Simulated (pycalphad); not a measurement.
Source of the numbers: pycalphad with the COST 507 light-alloy database (1999); pressure 1 atm. The data set is of 1999 and partly superseded. Kinetics are ignored, which matters at the lower temperatures.

**Mn-49.91Fe (wt.%): equilibrium cooling sequence**

```csv
T (K),phases above,phases below
1598.5,LIQUID,FCC_A1 + LIQUID
1580.0,FCC_A1 + LIQUID,FCC_A1
736.4,FCC_A1,CBCC_A12 + FCC_A1
521.2,CBCC_A12 + FCC_A1,BCC_A2 + CBCC_A12
```

Changes were sought between steps of 50 K, so a narrower field can be missed.

FCC_A1 is fcc; BCC_A2 is bcc; CBCC_A12 is α-Mn.
